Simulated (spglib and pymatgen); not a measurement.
**Ni(AsO$_{3}$)$_{2}$: a form to analyse**

Space group P-31m (No. 162); a = 4.776 Å, b = 4.776 Å, c = 4.420 Å, α = 90.00°, β = 90.00°, γ = 120.00°

| atom | site | symmetry | x | y | z |
|---|---|---|---|---|---|
| Ni | 1a | -3.m | 0.0000 | 0.0000 | 0.0000 |
| As | 2d | 3.2 | 0.3333 | 0.6667 | 0.5000 |
| O | 6k | ..m | 0.3612 | 0.3612 | 0.7280 |

**Question.** Which reflections appear in the electron diffraction pattern down [210]?

**Answer.** one of each Friedel pair, out to 1.00 1/Å (kinematic intensities, thin crystal, no double diffraction; above 0.5 % of the strongest):

```tsv
hkl	g (1/Å)	d (Å)	I (%)
001	0.226	4.420	45
1 -2 0	0.419	2.388	36
002	0.452	2.210	5.7
1 -2 1	0.476	2.101	66
1 -2 -1	0.476	2.101	6.1
1 -2 2	0.617	1.622	100
1 -2 -2	0.617	1.622	59
1 -2 -3	0.798	1.254	29
2 -4 0	0.837	1.194	9.7
2 -4 1	0.868	1.153	1.3
2 -4 -1	0.868	1.153	16
004	0.905	1.105	48
2 -4 2	0.952	1.051	21
2 -4 -2	0.952	1.051	34
1 -2 4	0.997	1.003	2.1
1 -2 -4	0.997	1.003	15
```

Coordinates from mp-19384 of the Materials Project (computed, not measured). (spglib and pymatgen; tolerance 0.01 Å.)
